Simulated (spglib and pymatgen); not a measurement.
## YCr$_{2}$Si$_{2}$C in P4/mmm

Space group P4/mmm (No. 123); a = 3.965 Å, b = 3.965 Å, c = 5.257 Å, α = 90.00°, β = 90.00°, γ = 90.00°

| atom | site | symmetry | x | y | z |
|---|---|---|---|---|---|
| Y | 1b | 4/mmm | 0.0000 | 0.0000 | 0.5000 |
| Cr | 2f | mmm. | 0.0000 | 0.5000 | 0.0000 |
| Si | 2h | 4mm | 0.5000 | 0.5000 | 0.2710 |
| C | 1a | 4/mmm | 0.0000 | 0.0000 | 0.0000 |

Problem. How many optical modes are there at Γ, of which symmetry, and which show in IR and Raman spectra?

Solution. Point group 4/mmm, 6 atoms in the primitive cell, 18 modes. Γ = A1g + Eg + 4A2u + B2u + 5Eu. Acoustic: A2u + Eu. IR active: 3A2u + 4Eu. Raman active: A1g + Eg. Silent: B2u. (Labels as in phonopy's character tables, standard setting.)

Coordinates from mp-1206170 of the Materials Project (computed, not measured). Worked out with spglib and pymatgen to 0.01 Å.
